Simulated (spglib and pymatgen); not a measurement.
Simulated powder pattern, Cu Kα, λ = 1.54184 Å (kinematic, ideal powder, no thermal factors, no anomalous dispersion; the 14 strongest lines at most, above 1 %, up to 2θ = 90°):

```json
[
 {"2θ (°)": "21.07", "I/Imax (%)": "9.4"},
 {"2θ (°)": "30.46", "I/Imax (%)": "27"},
 {"2θ (°)": "37.33", "I/Imax (%)": "59"},
 {"2θ (°)": "42.90", "I/Imax (%)": "100"},
 {"2θ (°)": "48.59", "I/Imax (%)": "39"},
 {"2θ (°)": "53.52", "I/Imax (%)": "45"},
 {"2θ (°)": "57.86", "I/Imax (%)": "1.0"},
 {"2θ (°)": "63.39", "I/Imax (%)": "11"},
 {"2θ (°)": "66.79", "I/Imax (%)": "19"},
 {"2θ (°)": "74.91", "I/Imax (%)": "9.5"},
 {"2θ (°)": "78.59", "I/Imax (%)": "17"},
 {"2θ (°)": "79.60", "I/Imax (%)": "27"},
 {"2θ (°)": "86.57", "I/Imax (%)": "7.3"}
]
```

Task: Which structure gives this pattern?
A. ScCo3C, Pm-3m (No. 221), a = b = c = 3.7809 Å, α = β = γ = 90.00°
B. ScCo3B2, P6/mmm (No. 191), a = b = 4.8689 Å, c = 2.9348 Å, α = β = 90.00°, γ = 120.00°
C. Sc3SnB, Pm-3m (No. 221), a = b = c = 4.6540 Å, α = β = γ = 90.00°
D. ScBRh3, Pm-3m (No. 221), a = b = c = 4.0967 Å, α = β = γ = 90.00°

Result: B, ScCo3B2, P6/mmm (No. 191), a = b = 4.8689 Å, c = 2.9348 Å, α = β = 90.00°, γ = 120.00°

Other candidates: Sc3SnB, DFT-relaxed, Materials Project mp-10139; ScCo3C, DFT-relaxed, Materials Project mp-10270; ScBRh3, DFT-relaxed, Materials Project mp-569875.

Structure: Materials Project mp-4938, relaxed with DFT. By spglib and pymatgen, symprec 0.01 Å.
